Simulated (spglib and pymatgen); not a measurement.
TmMg3 in Fm-3m

Space group Fm-3m (No. 225); a = b = c = 7.2406 Å, α = β = γ = 90.00°

| atom | site | symmetry | x | y | z |
|---|---|---|---|---|---|
| Tm | 4a | m-3m | 0.0000 | 0.0000 | 0.0000 |
| Mg | 8c | -43m | 0.2500 | 0.2500 | 0.2500 |
| Mg | 4b | m-3m | 0.5000 | 0.5000 | 0.5000 |

List all atoms of the conventional cell.

16 atoms, in fractional coordinates:

```
atom       x       y       z
----  ------  ------  ------
Tm    0.0000  0.0000  0.0000
Tm    0.0000  0.5000  0.5000
Tm    0.5000  0.0000  0.5000
Tm    0.5000  0.5000  0.0000
Mg    0.2500  0.2500  0.2500
Mg    0.2500  0.2500  0.7500
Mg    0.2500  0.7500  0.2500
Mg    0.2500  0.7500  0.7500
Mg    0.7500  0.2500  0.2500
Mg    0.7500  0.2500  0.7500
Mg    0.7500  0.7500  0.2500
Mg    0.7500  0.7500  0.7500
Mg    0.0000  0.0000  0.5000
Mg    0.0000  0.5000  0.0000
Mg    0.5000  0.0000  0.0000
Mg    0.5000  0.5000  0.5000
```

Coordinates from mp-1187610 of the Materials Project (computed, not measured). Worked out with spglib and pymatgen to 0.01 Å.
